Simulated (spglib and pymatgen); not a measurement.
## TbSe2: a form to analyse

A powder of TbSe2 is tetragonal.

Simulated powder pattern, Cu Kα, λ = 1.54184 Å (kinematic, ideal powder, no thermal factors, no anomalous dispersion; the 18 strongest lines at most, above 1 %, up to 2θ = 90°):

```json
[
 {"2θ (°)": "21.35", "I/Imax (%)": "11"},
 {"2θ (°)": "24.33", "I/Imax (%)": "53"},
 {"2θ (°)": "31.06", "I/Imax (%)": "38"},
 {"2θ (°)": "32.27", "I/Imax (%)": "30"},
 {"2θ (°)": "32.91", "I/Imax (%)": "64"},
 {"2θ (°)": "38.00", "I/Imax (%)": "100"},
 {"2θ (°)": "39.30", "I/Imax (%)": "61"},
 {"2θ (°)": "44.49", "I/Imax (%)": "57"},
 {"2θ (°)": "51.35", "I/Imax (%)": "15"},
 {"2θ (°)": "56.02", "I/Imax (%)": "25"},
 {"2θ (°)": "60.04", "I/Imax (%)": "16"},
 {"2θ (°)": "60.84", "I/Imax (%)": "33"},
 {"2θ (°)": "64.74", "I/Imax (%)": "19"},
 {"2θ (°)": "71.91", "I/Imax (%)": "11"},
 {"2θ (°)": "74.56", "I/Imax (%)": "12"},
 {"2θ (°)": "77.60", "I/Imax (%)": "25"},
 {"2θ (°)": "77.72", "I/Imax (%)": "15"},
 {"2θ (°)": "88.63", "I/Imax (%)": "13"}
]
```

Problem. What lattice and cell parameters give these lines?

Solution. Centring P, a = b = 4.0726 Å, c = 8.3227 Å, α = β = γ = 90.00°. Lines: 21.35° (002), 24.33° (101), 31.06° (110), 32.27° (003), 32.91° (111), 38.00° (112), 39.30° (103), 44.49° (200), 51.35° (211), 56.02° (203), 60.04° (105), 60.84° (213), 64.74° (220), 71.91° (106), 74.56° (311), 77.60° (312), 77.72° (215), 88.63° (216). The structure behind the pattern has space group P4/nmm, origin choice 1 (No. 129); the lines alone need not fix it.

The structure is the DFT-relaxed one (GGA, GGA+U or r2SCAN) of Materials Project entry mp-1025077. Worked out with spglib and pymatgen to 0.01 Å.
